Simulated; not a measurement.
# Si on Zr(0001): change of the work function

Wanted: Δφ(θ) for Si/Zr(0001), starting from the fcc site.

Method: plane-wave DFT, PBE, built-in PAW.

**1. The starting structure**

The cell holds 4 atoms: 4 Zr. Its edges and angles: a = 3.230 Å, b = 3.230 Å, c = 25.718 Å, α = 90.0°, β = 90.0°, γ = 60.0°. Vacuum lies along c.

Structure file:

```cif
data_structure
_symmetry_space_group_name_H-M 'P 1'
_symmetry_Int_Tables_number 1
_cell_length_a 3.2300
_cell_length_b 3.2300
_cell_length_c 25.7181
_cell_angle_alpha 90.000
_cell_angle_beta 90.000
_cell_angle_gamma 60.000
_cell_volume 232.37
loop_
_atom_site_label
_atom_site_type_symbol
_atom_site_fract_x
_atom_site_fract_y
_atom_site_fract_z
_atom_site_occupancy
Zr1 Zr 0.66667 0.66667 0.34995 1
Zr2 Zr 0.00000 0.00000 0.44998 1
Zr3 Zr 0.66667 0.66667 0.55002 1
Zr4 Zr 0.00000 0.00000 0.65005 1
```

**2. The clean slab**

The bare slab comes first, as the zero from which every change is counted. The two lowest layers are held at bulk places and the upper ones relax. The dipole correction removes the false field that a one-sided slab makes across the periodic vacuum, so each face gets a flat vacuum level of its own.

input.yaml

```yaml
crystal:
  lattice:
    - [3.23, 0.0, 0.0]
    - [1.615, 2.7972620542, 0.0]
    - [0.0, 0.0, 25.718085]
  atoms:
    - { symbol: Zr, position: [0.6666666667, 0.6666666667, 0.3499482951] }
    - { symbol: Zr, position: [0.0, 0.0, 0.449982765] }
    - { symbol: Zr, position: [0.6666666667, 0.6666666667, 0.550017235] }
    - { symbol: Zr, position: [0.0, 0.0, 0.6500517049] }
kpoints:
  mp_grid: { grid: [12, 12, 1] }
hamiltonian:
  xc: pbe
scf:
  occupations: { method: fermi_dirac, width: 0.1 }
  convergence: { dr2_threshold: 1.0e-08 }
efield:
  axis: 3
  dipole_correction: true
  ramp_position: 0.97
  ramp_width: 0.06
relax:
  f_tol: 0.02
  max_steps: 60
  constraints: [{ sites: [0, 1] }]
output:
  write_potential: true
  write_density: true
  volumetric_format: npy
```

Launch:

```sh
$ dft run input.yaml --threads 4 --pin off --max-ram 16384MiB --backend cpu --events-out ev --progress --plain --runs-dir out
```

Numbers of over 12 decimals in the logs are rounded to 6 here.

The program printed:

```text
Engine: dft, aarch64-unknown-linux-gnu
Pseudopotentials: kind: paw
Pseudopotential: Zr, paw, valence charge 12, recommended cutoff 420 eV (normal), Zr.paw
Functional definition: PBE
  parameter kappa = 0.804
  parameter beta = 0.066725
  exchange = pbe_x(kappa = kappa, mu = beta*pi^2/3)
  correlation = pbe_c(beta = beta)
Crystal: 4 atoms, lattice volume = 232.367 Å³
Basis set: ecut = 420 eV, 4609 PW (Γ), exchange–correlation on 48×48×360 points (8 copies of the dense FFT grid, shifted against one another)
Bands: 29, of which v1, the nominal top of the filled ones, is band 24 counted from 1 (23 counted from 0)
Symmetry: 6 space group operations
k-points: 19 of 144 (time reversal used)
Non-local potential: Zr, projectors of the file, l = 0: 3, l = 1: 2, l = 2: 2, l = 3: 2
PAW form: soft (Blöchl's): semilocal exchange-correlation on the pseudo side does not see the compensation charge
PAW one-centre angular grid: Zr, 590 points (default); XC on 64 Gauss nodes
Initial density: superposition of atomic densities (neutral atoms: chi_scale 0, normalization atom), corrected by the library's trained network
Initial wavefunctions: pseudopotential atomic-orbital guess
Functional: x = pbe(κ = 0.804, μ = 0.219515), c = pbe(β = 0.066725)
SCF iter   1: F=—  HF=-16733.557492 eV  |F-HF|=—  |Δ(HF+E_count)|=         —  Δρ=4.44e-3  dr2=5.33e-1  ethr=1.77e-3  p=-0.000 e·Å  D=-3.08e-14 V/Å  ΔV_dip=0.00 eV  dr2_dipole=1.07e-7  V_vac-E_F(+/−)=4.13/4.13 eV  ⟨swp⟩=5.6  Hψ=5350  notcnv=0
efield: sawtooth ramp at fractional position 0.9700 (set: `efield.ramp_position`, or a place that a band, a saddle search or an elastic batch's reference lends), width 0.0600; the density the first Hamiltonian is built on has a dipole p = -0.000 e·Å; the dipole correction subtracts the counter field D = -3.08e-14 V/Å, which shifts the + side's vacuum level by +0.00 eV against the − side's; the planar-averaged density in the ramp window peaks in size at 2.6e-5 e/Å³
automatic band count: the SCF goes on with 34 bands, as 29 were too few: the levels above may hold too much charge
preconditioner: auto → LDOS  [metal: Δε(μ)=0.039 eV  Ē_g=3.166 eV  σ=0.100 eV  W_gap=0.10  n_scr=16 (ndim 8)  ℏωp=9.7 eV  f_vac=0.521  D(μ)=7.16/eV (n_scr^D=48)  β→1.0]
SCF iter   2: F=—  HF=-16733.547518 eV  |F-HF|=—  |Δ(HF+E_count)|=   9.97e-3  Δρ=1.07e-3  dr2=7.25e-3  ethr=1.11e-3  p=0.000 e·Å  D=1.44e-5 V/Å  ΔV_dip=-0.00 eV  dr2_dipole=5.05e-9  V_vac-E_F(+/−)=4.15/4.15 eV  ⟨swp⟩=1.6  Hψ=814  notcnv=0
SCF iter   3: F=—  HF=-16733.548011 eV  |F-HF|=—  |Δ(HF+E_count)|=   4.93e-4  Δρ=4.15e-4  dr2=2.47e-3  ethr=1.51e-5  p=0.000 e·Å  D=3.77e-6 V/Å  ΔV_dip=-0.00 eV  dr2_dipole=2.22e-8  V_vac-E_F(+/−)=4.17/4.17 eV  ⟨swp⟩=2.7  Hψ=1033  notcnv=0
SCF iter   4: F=—  HF=-16733.548012 eV  |F-HF|=—  |Δ(HF+E_count)|=   1.52e-6  Δρ=1.52e-4  dr2=1.70e-4  ethr=5.15e-6  p=0.000 e·Å  D=2.33e-6 V/Å  ΔV_dip=-0.00 eV  dr2_dipole=5.95e-9  V_vac-E_F(+/−)=4.17/4.17 eV  ⟨swp⟩=1.5  Hψ=817  notcnv=0
SCF iter   5: F=—  HF=-16733.548028 eV  |F-HF|=—  |Δ(HF+E_count)|=   1.60e-5  Δρ=4.96e-5  dr2=8.65e-6  ethr=3.55e-7  p=0.000 e·Å  D=5.99e-7 V/Å  ΔV_dip=-0.00 eV  dr2_dipole=1.25e-10  V_vac-E_F(+/−)=4.18/4.18 eV  ⟨swp⟩=2.2  Hψ=881  notcnv=0
SCF iter   6: F=—  HF=-16733.547888 eV  |F-HF|=—  |Δ(HF+E_count)|=   1.41e-4  Δρ=1.68e-5  dr2=1.31e-6  ethr=1.80e-8  p=0.000 e·Å  D=4.17e-7 V/Å  ΔV_dip=-0.00 eV  dr2_dipole=6.41e-11  V_vac-E_F(+/−)=4.18/4.18 eV  ⟨swp⟩=2.1  Hψ=956  notcnv=0
SCF iter   7: F=—  HF=-16733.547888 eV  |F-HF|=—  |Δ(HF+E_count)|=   6.91e-7  Δρ=5.91e-6  dr2=1.27e-7  ethr=2.73e-9  p=0.000 e·Å  D=1.54e-7 V/Å  ΔV_dip=-0.00 eV  dr2_dipole=2.77e-11  V_vac-E_F(+/−)=4.18/4.18 eV  ⟨swp⟩=2.0  Hψ=906  notcnv=0
SCF iter   8: F=-16733.547888 eV  HF=-16733.547888 eV  |F-HF|=4.81e-8  |Δ(HF+E_count)|=   6.78e-8  Δρ=1.61e-6  dr2=6.81e-9  ethr=2.08e-11  p=0.000 e·Å  D=8.39e-8 V/Å  ΔV_dip=-0.00 eV  dr2_dipole=3.85e-12  V_vac-E_F(+/−)=4.18/4.18 eV  ⟨swp⟩=7.9  Hψ=4633  notcnv=0
SCF 1 converged in 8 iterations: F = -16733.547888 eV  dr2 = 6.81e-9
  greatest PAW one-centre occupation: 0.996 electrons in one spin orbital (limit 2), on the Zr atom at site 0 (counted from 0), in its partial waves of l = 0
relax step   1: F+E_penalty+E_count = -16733.54788850 eV  Δ(F+E_penalty+E_count) = +0.000e0 eV  max|allowed force component| = 6.086e-1 eV/Å  Δτ_max = 0.0000 Å  (8 SCF iters, accepted)
Bands: 34, of which v1, the nominal top of the filled ones, is band 24 counted from 1 (23 counted from 0)
Initial density: handed on by an earlier stage of this run
Initial wavefunctions: those handed on with the density
SCF iter   1: F=—  HF=-16733.682250 eV  |F-HF|=—  |Δ(HF+E_count)|=         —  Δρ=8.16e-3  dr2=2.95e0  ethr=3.10e-3  p=0.000 e·Å  D=2.63e-8 V/Å  ΔV_dip=-0.00 eV  dr2_dipole=4.96e-1  V_vac-E_F(+/−)=4.17/4.17 eV  ⟨swp⟩=3.9  Hψ=1617  notcnv=1
efield: sawtooth ramp at fractional position 0.9700 (set: `efield.ramp_position`, or a place that a band, a saddle search or an elastic batch's reference lends), width 0.0600; the density the first Hamiltonian is built on has a dipole p = 0.000 e·Å; the dipole correction subtracts the counter field D = 2.63e-8 V/Å, which shifts the + side's vacuum level by -0.00 eV against the − side's; the planar-averaged density in the ramp window peaks in size at 6.6e-7 e/Å³
preconditioner: auto → LDOS  [metal: Δε(μ)=0.013 eV  Ē_g=3.209 eV  σ=0.100 eV  W_gap=0.03  n_scr=16 (ndim 8)  ℏωp=9.7 eV  f_vac=0.523  D(μ)=6.61/eV (n_scr^D=36)  β→1.0]
SCF iter   2: F=—  HF=-16733.583618 eV  |F-HF|=—  |Δ(HF+E_count)|=   9.86e-2  Δρ=3.85e-3  dr2=1.51e-1  ethr=3.10e-3  p=0.006 e·Å  D=4.52e-3 V/Å  ΔV_dip=-0.12 eV  dr2_dipole=7.53e-3  V_vac-E_F(+/−)=4.08/4.19 eV  ⟨swp⟩=2.1  Hψ=1007  notcnv=0
SCF iter   3: F=—  HF=-16733.575182 eV  |F-HF|=—  |Δ(HF+E_count)|=   8.44e-3  Δρ=1.72e-3  dr2=3.30e-2  ethr=3.14e-4  p=0.002 e·Å  D=1.91e-3 V/Å  ΔV_dip=-0.05 eV  dr2_dipole=1.60e-3  V_vac-E_F(+/−)=4.14/4.19 eV  ⟨swp⟩=2.1  Hψ=1085  notcnv=0
SCF iter   4: F=—  HF=-16733.570450 eV  |F-HF|=—  |Δ(HF+E_count)|=   4.73e-3  Δρ=3.20e-4  dr2=1.62e-3  ethr=6.87e-5  p=0.003 e·Å  D=2.32e-3 V/Å  ΔV_dip=-0.06 eV  dr2_dipole=6.30e-4  V_vac-E_F(+/−)=4.12/4.18 eV  ⟨swp⟩=2.2  Hψ=884  notcnv=0
SCF iter   5: F=—  HF=-16733.570491 eV  |F-HF|=—  |Δ(HF+E_count)|=   4.15e-5  Δρ=8.70e-5  dr2=4.19e-5  ethr=3.38e-6  p=0.003 e·Å  D=2.22e-3 V/Å  ΔV_dip=-0.06 eV  dr2_dipole=8.73e-12  V_vac-E_F(+/−)=4.13/4.18 eV  ⟨swp⟩=1.8  Hψ=842  notcnv=0
[...]
SCF iter   2: F=—  HF=-16733.588226 eV  |F-HF|=—  |Δ(HF+E_count)|=   1.75e-2  Δρ=1.52e-3  dr2=1.85e-2  ethr=1.00e-3  p=0.000 e·Å  D=1.96e-4 V/Å  ΔV_dip=-0.01 eV  dr2_dipole=1.41e-3  V_vac-E_F(+/−)=4.18/4.18 eV  ⟨swp⟩=2.1  Hψ=746  notcnv=0
SCF iter   3: F=—  HF=-16733.587671 eV  |F-HF|=—  |Δ(HF+E_count)|=   5.55e-4  Δρ=9.07e-4  dr2=7.70e-3  ethr=3.86e-5  p=0.002 e·Å  D=1.21e-3 V/Å  ΔV_dip=-0.03 eV  dr2_dipole=1.55e-4  V_vac-E_F(+/−)=4.15/4.18 eV  ⟨swp⟩=2.0  Hψ=1095  notcnv=0
SCF iter   4: F=—  HF=-16733.586446 eV  |F-HF|=—  |Δ(HF+E_count)|=   1.23e-3  Δρ=2.74e-4  dr2=8.39e-4  ethr=1.60e-5  p=0.001 e·Å  D=8.17e-4 V/Å  ΔV_dip=-0.02 eV  dr2_dipole=2.72e-5  V_vac-E_F(+/−)=4.16/4.18 eV  ⟨swp⟩=2.4  Hψ=905  notcnv=0
SCF iter   5: F=—  HF=-16733.586352 eV  |F-HF|=—  |Δ(HF+E_count)|=   9.43e-5  Δρ=8.20e-5  dr2=6.18e-5  ethr=1.75e-6  p=0.001 e·Å  D=5.20e-4 V/Å  ΔV_dip=-0.01 eV  dr2_dipole=1.67e-7  V_vac-E_F(+/−)=4.17/4.18 eV  ⟨swp⟩=2.2  Hψ=858  notcnv=0
SCF iter   6: F=—  HF=-16733.586339 eV  |F-HF|=—  |Δ(HF+E_count)|=   1.30e-5  Δρ=1.74e-5  dr2=2.75e-6  ethr=1.29e-7  p=0.001 e·Å  D=4.48e-4 V/Å  ΔV_dip=-0.01 eV  dr2_dipole=4.52e-8  V_vac-E_F(+/−)=4.17/4.18 eV  ⟨swp⟩=2.4  Hψ=943  notcnv=0
SCF iter   7: F=—  HF=-16733.586204 eV  |F-HF|=—  |Δ(HF+E_count)|=   1.35e-4  Δρ=3.61e-6  dr2=7.09e-8  ethr=5.73e-9  p=0.001 e·Å  D=4.12e-4 V/Å  ΔV_dip=-0.01 eV  dr2_dipole=1.38e-8  V_vac-E_F(+/−)=4.17/4.18 eV  ⟨swp⟩=2.2  Hψ=939  notcnv=0
SCF iter   8: F=-16733.586204 eV  HF=-16733.586204 eV  |F-HF|=4.09e-9  |Δ(HF+E_count)|=   3.16e-8  Δρ=1.22e-6  dr2=9.28e-9  ethr=2.08e-11  p=0.001 e·Å  D=4.07e-4 V/Å  ΔV_dip=-0.01 eV  dr2_dipole=1.17e-9  V_vac-E_F(+/−)=4.17/4.18 eV  ⟨swp⟩=9.7  Hψ=4356  notcnv=0
SCF 3 converged in 8 iterations: F = -16733.586204 eV  dr2 = 9.28e-9
relax step   3: F+E_penalty+E_count = -16733.58620364 eV  Δ(F+E_penalty+E_count) = -1.585e-2 eV  max|allowed force component| = 5.321e-2 eV/Å  Δτ_max = 0.0631 Å  (8 SCF iters, accepted)
SCF iter   1: F=—  HF=-16733.587053 eV  |F-HF|=—  |Δ(HF+E_count)|=         —  Δρ=4.83e-4  dr2=5.16e-3  ethr=3.16e-4  p=0.001 e·Å  D=4.07e-4 V/Å  ΔV_dip=-0.01 eV  dr2_dipole=1.05e-5  V_vac-E_F(+/−)=4.17/4.18 eV  ⟨swp⟩=2.0  Hψ=1029  notcnv=0
efield: sawtooth ramp at fractional position 0.9700 (set: `efield.ramp_position`, or a place that a band, a saddle search or an elastic batch's reference lends), width 0.0600; the density the first Hamiltonian is built on has a dipole p = 0.001 e·Å; the dipole correction subtracts the counter field D = 4.07e-4 V/Å, which shifts the + side's vacuum level by -0.01 eV against the − side's; the planar-averaged density in the ramp window peaks in size at 5.7e-7 e/Å³
preconditioner: auto → LDOS  [metal: Δε(μ)=0.004 eV  Ē_g=3.183 eV  σ=0.100 eV  W_gap=0.01  n_scr=16 (ndim 8)  ℏωp=9.7 eV  f_vac=0.522  D(μ)=6.82/eV (n_scr^D=48)  β→1.0]
SCF iter   2: F=—  HF=-16733.586760 eV  |F-HF|=—  |Δ(HF+E_count)|=   2.92e-4  Δρ=2.72e-4  dr2=1.00e-3  ethr=1.08e-5  p=0.001 e·Å  D=9.51e-4 V/Å  ΔV_dip=-0.02 eV  dr2_dipole=2.26e-5  V_vac-E_F(+/−)=4.15/4.18 eV  ⟨swp⟩=2.1  Hψ=911  notcnv=0
SCF iter   3: F=—  HF=-16733.586702 eV  |F-HF|=—  |Δ(HF+E_count)|=   5.86e-5  Δρ=8.73e-5  dr2=6.36e-5  ethr=2.09e-6  p=0.001 e·Å  D=6.71e-4 V/Å  ΔV_dip=-0.02 eV  dr2_dipole=7.28e-7  V_vac-E_F(+/−)=4.16/4.18 eV  ⟨swp⟩=2.1  Hψ=839  notcnv=0
SCF iter   4: F=—  HF=-16733.586682 eV  |F-HF|=—  |Δ(HF+E_count)|=   1.96e-5  Δρ=2.43e-5  dr2=2.38e-6  ethr=1.32e-7  p=0.001 e·Å  D=6.62e-4 V/Å  ΔV_dip=-0.02 eV  dr2_dipole=5.94e-9  V_vac-E_F(+/−)=4.16/4.18 eV  ⟨swp⟩=2.1  Hψ=1056  notcnv=0
SCF iter   5: F=—  HF=-16733.586552 eV  |F-HF|=—  |Δ(HF+E_count)|=   1.30e-4  Δρ=6.36e-6  dr2=2.66e-7  ethr=4.97e-9  p=0.001 e·Å  D=6.28e-4 V/Å  ΔV_dip=-0.02 eV  dr2_dipole=1.02e-11  V_vac-E_F(+/−)=4.16/4.18 eV  ⟨swp⟩=2.1  Hψ=870  notcnv=0
SCF iter   6: F=—  HF=-16733.586552 eV  |F-HF|=—  |Δ(HF+E_count)|=   9.85e-8  Δρ=2.51e-6  dr2=6.71e-8  ethr=5.53e-10  p=0.001 e·Å  D=6.03e-4 V/Å  ΔV_dip=-0.02 eV  dr2_dipole=4.48e-9  V_vac-E_F(+/−)=4.16/4.18 eV  ⟨swp⟩=2.4  Hψ=942  notcnv=0
SCF iter   7: F=-16733.586552 eV  HF=-16733.586552 eV  |F-HF|=1.46e-9  |Δ(HF+E_count)|=   6.63e-9  Δρ=9.70e-7  dr2=6.97e-9  ethr=2.08e-11  p=0.001 e·Å  D=5.86e-4 V/Å  ΔV_dip=-0.02 eV  dr2_dipole=4.64e-10  V_vac-E_F(+/−)=4.16/4.18 eV  ⟨swp⟩=6.9  Hψ=4304  notcnv=0
SCF 4 converged in 7 iterations: F = -16733.586552 eV  dr2 = 6.97e-9
relax step   4: F+E_penalty+E_count = -16733.58655243 eV  Δ(F+E_penalty+E_count) = -3.488e-4 eV  max|allowed force component| = 8.148e-3 eV/Å  Δτ_max = 0.0117 Å  (7 SCF iters, accepted)
NSCF: frozen V_eff on 19 k-points
the band table was solved once a step of the walk had ended and its energy, with any forces and stress, was formed, with the checks that follow a solve (2926 applications of the Hamiltonian). They found nothing against the state; the energy, forces and stress were not computed again (output.eigenvalues in the input reference)
WARN: The input density's exchange-correlation potential varies sharply where the density is thin. Do not read a vacuum level from v_tot or v_xc, or from such a field of the output density. On a cell that repeats whose density bears no net charge and no dipole along the vacuum's axis use v_es (v_loc + v_h of the components); under efield.dipole_correction with no amplitude use v_es + v_field, which holds any external [...]
SCF converged after 7 iterations
Free energy (F): -16733.586552 eV
Harris-Foulkes:  -16733.586552 eV  (|F-HF|=1.46e-9)
Internal energy: -16733.365929 eV  (E = F + TS)
E sigma→0 (E₀):  -16733.476241 eV
Entropy (-TS):   -0.220623 eV (-55.156 meV/atom)
Fermi energy:    3.221640 eV
Dipole field:    D = 0.000559 V/Å  (p = 0.000718 e·Å, saw-weighted, corrected)
Work function:   Φ+ = 4.1653 eV   Φ− = 4.1797 eV
Levels:          The Fermi level and band energies are counted from a zero that moves with the ramp; work functions are not
--- Per-component energies (eV) ---
  E_band       = -903.791514
  E_kinetic    = 1326.002279
  E_local      = -39066.160198  (includes V_loc(G=0)·N_el)
  E_nonlocal   = 323.579393
  E_hartree    = 18796.930185
  E_xc         = -642.831300
  E_vxc        = -758.598660  (∫ρ·V_xc dr)
  E_paw        = -11816.668412  (= ΣΔE_a)
  E_vpaw       = -322.475559  (= ΣTr[D̂ρ^β])
  E_aug_tail   = 0.000098  (compensation charges beyond the density's cutoff)
  E_efield     = 0.000000  (sawtooth field / dipole correction)
  E_vefield    = -0.000443  (∫n·V_field dr)
  E_ewald      = 14345.782025
  E_smearing   = -0.220623  (= −TS)
  E_closure    = 0.000000  (closes the sum)
  Σ components = -16733.586552   (vs F -16733.586552, Δ=0.00e0)
--- Forces (eV/Å), atoms counted from 1 ---
  atom   1  Zr     0.00000000    -0.00000000     0.45026778
  atom   2  Zr    -0.00000000     0.00000000    -0.44766616
  atom   3  Zr     0.00000000    -0.00000000    -0.00814794
  atom   4  Zr     0.00000000     0.00000000     0.00554617
  max |Σ_I F_I| component: 1.43e-7 eV/Å
--- Band table (eV; the first three rows and the last of 19) ---
  k-point 0: bands = [... 20 lower, 2.9732, 3.2750, 3.7893, 3.8564, 3.9939, 3.9939, 4.0865, 4.0865, ... 6 higher]
  k-point 1: bands = [... 20 lower, 2.8778, 3.2564, 3.5627, 3.6203, 3.8534, 3.9788, 4.1411, 4.2093, ... 6 higher]
  k-point 2: bands = [... 20 lower, 2.5727, 2.9194, 3.0801, 3.3553, 3.5026, 3.6525, 4.0458, 4.2786, ... 6 higher]
  k-point 18: bands = [... 20 lower, 2.1808, 2.4031, 2.4729, 3.2680, 3.2803, 3.3333, 3.3858, 3.4952, ... 6 higher]
--- Relaxed structure (4 steps of the walk, 4 accepted, 0 SCFs on fresh bases) ---
  F+E_penalty+E_count = -16733.58655243 eV   max|allowed force component| = 8.148e-3 eV/Å
  atoms:
    - { symbol: Zr, position: [0.666667, 0.666667, 0.3499482951] }
    - { symbol: Zr, position: [0.0, 0.0, 0.449982765] }
    - { symbol: Zr, position: [0.666667, 0.666667, 0.553889] }
    - { symbol: Zr, position: [-1.312544850788687e-18, -4.428137159959304e-19, 0.648750] }
```

Wall time 14 s (4 threads of Arm Neoverse V1, shared host); peak memory 0.57 GiB; 54 s of CPU time.

Relaxation path:

```
step  energy less that of the first step (eV)  largest force component (eV/Å)
   1                                   0.0000                          0.6086
   2                                  -0.0225                          0.4689
   3                                  -0.0383                          0.0532
   4                                  -0.0387                          0.0081
```

Forces are held to the 6 operations that the run works with; a distortion that breaks them can't arise in this run.

The atoms that moved most (Å):

```
atom     dx     dy      dz  length
 Zr3  0.000  0.000   0.100   0.100
 Zr4  0.000  0.000  -0.033   0.033
```

The relaxed structure:

```cif
data_structure
_symmetry_space_group_name_H-M 'P 1'
_symmetry_Int_Tables_number 1
_cell_length_a 3.2300
_cell_length_b 3.2300
_cell_length_c 25.7181
_cell_angle_alpha 90.000
_cell_angle_beta 90.000
_cell_angle_gamma 60.000
_cell_volume 232.37
loop_
_atom_site_label
_atom_site_type_symbol
_atom_site_fract_x
_atom_site_fract_y
_atom_site_fract_z
_atom_site_occupancy
Zr1 Zr 0.66667 0.66667 0.34995 1
Zr2 Zr 0.00000 0.00000 0.44998 1
Zr3 Zr 0.66667 0.66667 0.55389 1
Zr4 Zr 0.00000 0.00000 0.64875 1
```

This step gave:

* energy at zero smearing: -16733.4762 eV
* work function, upper face: 4.165 eV
* dipole along the normal: 7.18e-4 e·Å

Running mean over 2.573 Å of the planar mean; the ramp of the sawtooth is left out. Table of electron's electrostatic potential energy less the Fermi level by z:

z (Å), electron's electrostatic potential energy less the Fermi level (eV) and a bar from the least value:
```
      3.5       4.18 ##############################
      4.0       4.18 ##############################
      4.5       4.17 ##############################
      5.0       4.15 ##############################
      5.5       4.09 ##############################
      6.0       3.92 #############################
      6.5       3.43 ############################
      7.0       2.15 #########################
      7.5      -1.01 ##################
      8.0      -5.14 #########
      8.5      -7.74 ####
      9.0      -8.45 ##
      9.5      -8.43 ##
     10.0      -8.32 ##
     10.5      -8.28 ##
     11.0      -8.29 ##
     11.5      -8.29 ##
     12.0      -8.16 ###
     12.5      -7.78 ###
     13.0      -7.60 ####
     13.5      -7.92 ###
     14.0      -8.25 ##
     14.5      -8.50 ##
     15.0      -9.02 #
     15.5      -9.34 
     16.0      -9.04 #
     16.5      -8.65 ##
     17.0      -8.19 ###
     17.5      -6.36 #######
     18.0      -2.56 ###############
     18.5       1.19 #######################
     19.0       3.09 ############################
     19.5       3.78 #############################
     20.0       4.03 ##############################
     20.5       4.12 ##############################
     21.0       4.15 ##############################
     21.5       4.16 ##############################
     22.0       4.16 ##############################
     22.5       4.16 ##############################
```

The relaxation took 4 steps and lowered the energy by 0.039 eV; the largest force on the free atoms ends at 0.0081 eV/Å.

The work function of the upper face is 4.17 eV.

(Part 1 of 4 ends here.)

[Logs are printed without paths, hosts, clocks, repeated set-up lines and the standing remarks that a program may print on its own settings, such as how far it seeks lower states.]

[Hosts, paths, dates, database ids (printed as entryN), source tags and the programs' standing remarks are cut or masked in the printed files.]

[Maps of the electrostatic potential energy from the program leave out the sawtooth potential of an applied field or a dipole correction, so their vacuum need not be flat; planar profiles and work functions include it.]
